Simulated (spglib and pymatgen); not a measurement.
Total pair distribution g(r) of the ideal crystal, all pairs weighted alike, broadened by a Gaussian of σ = 0.08 Å:

```tsv
r (Å)	g(r)
2.2	0.00
2.3	0.01
2.4	0.25
2.5	2.84
2.6	7.72
2.7	4.91
2.8	0.76
2.9	0.03
3.0	0.00
3.1	0.00
3.2	0.00
3.3	0.00
3.4	0.01
3.5	0.26
3.6	1.90
3.7	3.57
3.8	2.57
3.9	1.29
4.0	0.34
4.1	0.39
4.2	0.39
4.3	0.13
4.4	0.46
4.5	1.53
4.6	1.22
4.7	0.54
4.8	0.96
4.9	1.19
5.0	1.10
5.1	0.76
5.2	0.87
5.3	0.91
5.4	0.70
5.5	0.44
5.6	0.22
5.7	0.51
5.8	0.96
5.9	0.87
6.0	0.86
```

Task: Pick the candidate that matches the pair distribution.
A) SnBr2, P6₃/m (No. 176), a = b = 12.7477 Å, c = 4.3382 Å, α = β = 90.00°, γ = 120.00°
B) ZrBr2, R-3, hexagonal axes (No. 148), a = b = 13.6628 Å, c = 9.4990 Å, α = β = 90.00°, γ = 120.00°
C) MoBr2, Cmce (No. 64), a = 15.3763 Å, b = 11.9532 Å, c = 11.9636 Å, α = β = γ = 90.00°
D) MoI2, Cmce (No. 64), a = 16.5048 Å, b = 12.7812 Å, c = 12.7832 Å, α = β = γ = 90.00°

Result: C, MoBr2, Cmce (No. 64), a = 15.3763 Å, b = 11.9532 Å, c = 11.9636 Å, α = β = γ = 90.00°

Other candidates: ZrBr2, DFT-relaxed, Materials Project mp-28495; MoI2, DFT-relaxed, Materials Project mp-1198690; SnBr2, DFT-relaxed, Materials Project mp-1105170.

Structure: Materials Project mp-29555, relaxed with DFT. Worked out with spglib and pymatgen to 0.01 Å.
